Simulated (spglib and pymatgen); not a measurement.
Space group Fm-3m (No. 225); a = 9.064 Å, b = 9.064 Å, c = 9.064 Å, α = 90.00°, β = 90.00°, γ = 90.00°

| atom | site | symmetry | x | y | z |
|---|---|---|---|---|---|
| Rb | 8c | -43m | 0.2500 | 0.2500 | 0.2500 |
| Na | 4b | m-3m | 0.5000 | 0.5000 | 0.5000 |
| Sb | 4a | m-3m | 0.0000 | 0.0000 | 0.0000 |
| F | 24e | 4m.m | 0.0000 | 0.0000 | 0.2437 |

Problem. Expand the sites to the full conventional cell.

Solution. 40 atoms, in fractional coordinates:

| atom | x | y | z |
|---|---|---|---|
| Rb | 0.2500 | 0.2500 | 0.2500 |
| Rb | 0.2500 | 0.2500 | 0.7500 |
| Rb | 0.2500 | 0.7500 | 0.2500 |
| Rb | 0.2500 | 0.7500 | 0.7500 |
| Rb | 0.7500 | 0.2500 | 0.2500 |
| Rb | 0.7500 | 0.2500 | 0.7500 |
| Rb | 0.7500 | 0.7500 | 0.2500 |
| Rb | 0.7500 | 0.7500 | 0.7500 |
| Na | 0.0000 | 0.0000 | 0.5000 |
| Na | 0.0000 | 0.5000 | 0.0000 |
| Na | 0.5000 | 0.0000 | 0.0000 |
| Na | 0.5000 | 0.5000 | 0.5000 |
| Sb | 0.0000 | 0.0000 | 0.0000 |
| Sb | 0.0000 | 0.5000 | 0.5000 |
| Sb | 0.5000 | 0.0000 | 0.5000 |
| Sb | 0.5000 | 0.5000 | 0.0000 |
| F | 0.0000 | 0.0000 | 0.2437 |
| F | 0.0000 | 0.0000 | 0.7563 |
| F | 0.0000 | 0.2437 | 0.0000 |
| F | 0.0000 | 0.2563 | 0.5000 |
| F | 0.0000 | 0.5000 | 0.2563 |
| F | 0.0000 | 0.5000 | 0.7437 |
| F | 0.0000 | 0.7437 | 0.5000 |
| F | 0.0000 | 0.7563 | 0.0000 |
| F | 0.2437 | 0.0000 | 0.0000 |
| F | 0.2437 | 0.5000 | 0.5000 |
| F | 0.2563 | 0.0000 | 0.5000 |
| F | 0.2563 | 0.5000 | 0.0000 |
| F | 0.5000 | 0.0000 | 0.2563 |
| F | 0.5000 | 0.0000 | 0.7437 |
| F | 0.5000 | 0.2437 | 0.5000 |
| F | 0.5000 | 0.2563 | 0.0000 |
| F | 0.5000 | 0.5000 | 0.2437 |
| F | 0.5000 | 0.5000 | 0.7563 |
| F | 0.5000 | 0.7437 | 0.0000 |
| F | 0.5000 | 0.7563 | 0.5000 |
| F | 0.7437 | 0.0000 | 0.5000 |
| F | 0.7437 | 0.5000 | 0.0000 |
| F | 0.7563 | 0.0000 | 0.0000 |
| F | 0.7563 | 0.5000 | 0.5000 |

The structure is the DFT-relaxed one (GGA, GGA+U or r2SCAN) of Materials Project entry mp-989541. Analysis: spglib and pymatgen, 0.01 Å.
